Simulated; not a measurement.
Input (B3LYP/def2-SVP):

Input for the program:
```yaml
crystal:
  periodic: [false, false, false]
  atoms:
    - {symbol: Hf, position_ang: [0.65841400, -0.29782900, 0.12967900]}
    - {symbol: O, position_ang: [1.50496600, -0.03188700, -1.37510300]}
    - {symbol: Br, position_ang: [-1.69844300, 0.61996600, 0.04754100]}
basis:
  gaussian:
    orbitals: def2-SVP
hamiltonian:
  xc: {name: B3LYP}
magnetization: {spin_polarized: true, initial_magnetization: 1}
output: {forces: true}
```

Output:

```
Functional definition: B3LYP
integrals: 0.03 GiB planned
753 factors; integrals over basis functions are off by at most 7.0e-4 eV
mean field: 0.46 GiB planned
mean field evaluation 1: about -73381.2427 eV, gradient 5.3e1 eV
mean field evaluation 2: about -73161.3333 eV, gradient 1.7e2 eV
mean field evaluation 4: about -73392.4637 eV, gradient 6.8e0 eV
mean field evaluation 8: about -73392.7515 eV, gradient 4.0e-1 eV
mean field evaluation 16: about -73392.7524 eV, gradient 2.5e-4 eV
mean field -73392.75236422 eV, -2697.1339019910 hartree, gradient 1.4e-5 eV, S^2 0.751751; 2 other end points of the search recorded, 0 dependent functions left out
the calculation of the forces begins
reference -73392.75258180 eV, -2697.1339099866 hartree; 28, 27 occupied and 50, 51 virtual orbitals, 753 factors
Total energy: -73392.75258180 eV, -2697.1339099866 hartree
Atom 0 at     0.658414    -0.297829     0.129679 Å, force    -0.111388    -0.043525     0.219975 eV/Å
Atom 1 at     1.504966    -0.031887    -1.375103 Å, force     0.095054     0.044595    -0.206914 eV/Å
Atom 2 at    -1.698443     0.619966     0.047541 Å, force     0.016334    -0.001070    -0.013061 eV/Å
Dipole moment:     0.240527    -0.419815     0.848553 e Å
```

The geometry given is a B3LYP-D3(BJ)/def2-TZVP minimum.
